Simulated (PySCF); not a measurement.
BeH4OSeSi.

```xyz
8

Be    -0.0374    -0.0398    -0.0807
Se     0.5734     0.8702     1.6304
H      1.8152     0.0776     1.6231
O     -0.4818    -0.6594    -1.2699
Si    -0.9907    -1.3859    -2.6644
H     -2.4411    -1.7232    -2.5593
H     -0.2119    -2.6391    -2.8924
H     -0.7851    -0.4655    -3.8217
```

The structure is a stationary point at PBE0-D3(BJ)/def2-SVP. The structure was generated by enumeration; whether it is a known compound was not checked. Other conformers were not sampled.

Calculation: PBE0/pcSseg-1 (PySCF). Non-relativistic, no solvent.

Computed absolute GIAO shielding of each atom: isotropic value and principal components (ppm):
| atom | σ(iso) | σ11 | σ22 | σ33 | span |
|---|---|---|---|---|---|
| Be1 | 98.7 | 64.3 | 69.3 | 162.5 | 98.2 |
| Se2 | 2394.4 | 2195.1 | 2307.3 | 2680.7 | 485.6 |
| H3 | 31.5 | 22.1 | 25.5 | 47.0 | 24.8 |
| O4 | 282.6 | 240.2 | 266.5 | 341.0 | 100.7 |
| Si5 | 390.6 | 350.4 | 351.6 | 469.9 | 119.5 |
| H6 | 26.2 | 23.0 | 24.5 | 31.0 | 8.0 |
| H7 | 26.2 | 23.0 | 24.6 | 30.9 | 7.9 |
| H8 | 26.2 | 22.9 | 24.6 | 30.9 | 8.0 |
